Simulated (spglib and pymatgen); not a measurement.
# Ba$_{6}$Ru$_{2}$Pt(ClO$_{6}$)$_{2}$ in P-3m1

Space group P-3m1 (No. 164); a = 5.907 Å, b = 5.907 Å, c = 15.281 Å, α = 90.00°, β = 90.00°, γ = 120.00°

| atom | site | symmetry | x | y | z |
|---|---|---|---|---|---|
| Ba | 2d | 3m. | 0.6667 | 0.3333 | 0.2141 |
| Ba | 2d | 3m. | 0.3333 | 0.6667 | 0.0810 |
| Ba | 2d | 3m. | 0.3333 | 0.6667 | 0.3656 |
| Ru | 2c | 3m. | 0.0000 | 0.0000 | 0.1827 |
| Pt | 1a | -3m. | 0.0000 | 0.0000 | 0.0000 |
| Cl | 2d | 3m. | 0.6667 | 0.3333 | 0.4223 |
| O | 6i | .m. | 0.3032 | 0.1516 | 0.0871 |
| O | 6i | .m. | 0.1609 | 0.3218 | 0.2440 |

Task: Expand the sites to the full conventional cell.

Result: 23 atoms, in fractional coordinates:

```csv
atom,x,y,z
Ba,0.3333,0.6667,0.7859
Ba,0.6667,0.3333,0.2141
Ba,0.3333,0.6667,0.0810
Ba,0.6667,0.3333,0.9190
Ba,0.3333,0.6667,0.3656
Ba,0.6667,0.3333,0.6344
Ru,0.0000,0.0000,0.1827
Ru,0.0000,0.0000,0.8173
Pt,0.0000,0.0000,0.0000
Cl,0.3333,0.6667,0.5777
Cl,0.6667,0.3333,0.4223
O,0.1516,0.3032,0.9129
O,0.1516,0.8484,0.9129
O,0.3032,0.1516,0.0871
O,0.6968,0.8484,0.9129
O,0.8484,0.1516,0.0871
O,0.8484,0.6968,0.0871
O,0.1609,0.3218,0.2440
O,0.1609,0.8391,0.2440
O,0.3218,0.1609,0.7560
O,0.6782,0.8391,0.2440
O,0.8391,0.1609,0.7560
O,0.8391,0.6782,0.7560
```

Coordinates from mp-554949 of the Materials Project (computed, not measured). By spglib and pymatgen, symprec 0.01 Å.
